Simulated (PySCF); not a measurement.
Gas-phase reaction: 2 H2 + 3 H2SiO = SiO(OH)2 + 2 SiH4

Energies from PySCF, thermal terms from the rigid-rotor harmonic-oscillator model, ideal gas at 1 bar. † marks an energy on the PBE0/def2-TZVP geometry and frequencies; other levels use their own. MP2 and CCSD(T) freeze the core. 6-31G* has spherical d functions here. All species are closed-shell singlets. B3LYP is the form with VWN-RPA correlation. H2SiO, SiO(OH)2: computed as isolated molecules; such fragments, hydroxides, amides, oligomers or adducts are transient or little studied in the gas. MP2 isn't extrapolated to the basis-set limit. CCSD(T) isn't extrapolated to the basis-set limit. Warning, large T1 diagnostic: H2SiO (CCSD(T)/def2-TZVPP†).

| level | ΔH°(298 K), kJ |
|---|---|
| B3LYP/6-31G* | (withheld) |
| CCSD(T)/def2-TZVPP† | (withheld) |
| MP2/def2-TZVPP† | -436 |
| PBE/def2-SVP | (withheld) |
| r2SCAN/def2-TZVP† | -453 |
| LDA/def2-TZVP† | (withheld) |
| ωB97M-V/def2-TZVP† | -458 |
| ωB97X-V/def2-TZVP† | -471 |

Task: Fill in the missing entries.

Result: 
- B3LYP/6-31G*, ΔH°(298 K), kJ: -414
- CCSD(T)/def2-TZVPP†, ΔH°(298 K), kJ: -453
- PBE/def2-SVP, ΔH°(298 K), kJ: -446
- LDA/def2-TZVP†, ΔH°(298 K), kJ: -498
